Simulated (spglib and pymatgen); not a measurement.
LiPrSn$_{2}$ in Cmcm

Space group Cmcm (No. 63); a = 4.494 Å, b = 19.346 Å, c = 4.575 Å, α = 90.00°, β = 90.00°, γ = 90.00°

```tsv
atom	site	symmetry	x	y	z
Li	4c	m2m	0.0000	0.6741	0.2500
Pr	4c	m2m	0.0000	0.1056	0.7500
Sn	4c	m2m	0.0000	0.5433	0.2500
Sn	4c	m2m	0.0000	0.2506	0.2500
```

Problem. Describe the stacking of atomic layers parallel to (010) and the surface mesh of an ideal cut.

Solution. Surface mesh 4.494 Å × 4.575 Å, angle 90.0°, area 20.56 Å². The stacking repeats (up to a lateral shift) every 9.673 Å. Layers (atoms within 0.1 Å grouped), per mesh:

```csv
layer,height (Å),atoms,gap to next (Å)
1,0.00,Sn,1.21
2,1.21,Pr,1.32
3,2.53,Li,1.47
4,4.00,Sn2,1.47
5,5.47,Li,1.32
6,6.79,Pr,1.21
7,8.00,Sn,1.68
```

Coordinates from mp-1078879 of the Materials Project (computed, not measured). Worked out with spglib and pymatgen to 0.01 Å.
